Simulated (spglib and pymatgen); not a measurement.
HoS structure problem

The cell below is in an arbitrary setting: basis, origin, orientation and order of atoms are not standard.

```
CELL_PARAMETERS angstrom
     -2.73568    -5.47137    -2.73568
      0.00000     2.73568    -2.73568
      5.47137     2.73568     2.73568
ATOMIC_POSITIONS crystal
  Ho 0.73380 0.35699 0.88153
  Ho 0.73380 0.85699 0.38153
  S  0.23380 0.10699 0.13153
  S  0.23380 0.60699 0.63153
```

Problem. Determine the space group and list the independent atoms.

Solution. Cubic, point group m-3m, Pearson symbol cF8, rock salt structure; the primitive cell holds 2 atoms. Sites, in one of the equivalent choices of origin:

Space group Fm-3m (No. 225); a = 5.471 Å, b = 5.471 Å, c = 5.471 Å, α = 90.00°, β = 90.00°, γ = 90.00°

```csv
atom,site,symmetry,x,y,z
Ho,4a,m-3m,0.0000,0.0000,0.0000
S,4b,m-3m,0.5000,0.5000,0.5000
```

Structure: Materials Project mp-1240, relaxed with DFT. By spglib and pymatgen, symprec 0.01 Å.
